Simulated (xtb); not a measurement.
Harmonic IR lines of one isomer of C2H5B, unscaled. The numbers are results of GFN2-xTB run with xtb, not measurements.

wavenumber (cm⁻¹): 594 (w), 786 (m), 793 (m), 826 (m), 900 (w), 1357 (vw), 1378 (w), 1754 (vs), 2997 (m), 3012 (w), 3078 (w)

Problem. Name which structure gives these lines.
A) `B1CC1`
B) `C=BC`
C) `[H]/B=C/C`
D) `BC=C`

Solution. B, `C=BC`
